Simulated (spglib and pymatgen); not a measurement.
**CeRuRh: a form to analyse**

```
CELL_PARAMETERS angstrom
     -2.54750     2.69991     3.96714
      2.54750    -2.69991     3.96714
      2.54750     2.69991    -3.96714
ATOMIC_POSITIONS crystal
  Ce 0.37391 0.12391 0.25000
  Ce 0.62609 0.87609 0.75000
  Ru 0.00000 0.50000 0.00000
  Ru 0.00000 0.00000 0.50000
  Rh 0.50000 0.50000 0.00000
  Rh 0.00000 0.50000 0.50000
```

Problem. Give the reciprocal lattice vectors (with 2π) and the volume of the Brillouin zone.

Solution. rows in 1/Å:
```
0.0000  1.1636  0.7919
1.2332  0.0000  0.7919
1.2332  1.1636  0.0000
```

Zone volume 2.273 Å⁻³.

Problem. Reduce the Γ-centred 6×6×6 Monkhorst–Pack mesh by symmetry and time reversal: how many points are left?

Solution. 46 of 216.

The structure is the DFT-relaxed one (GGA, GGA+U or r2SCAN) of Materials Project entry mp-1226581. Worked out with spglib and pymatgen to 0.01 Å.
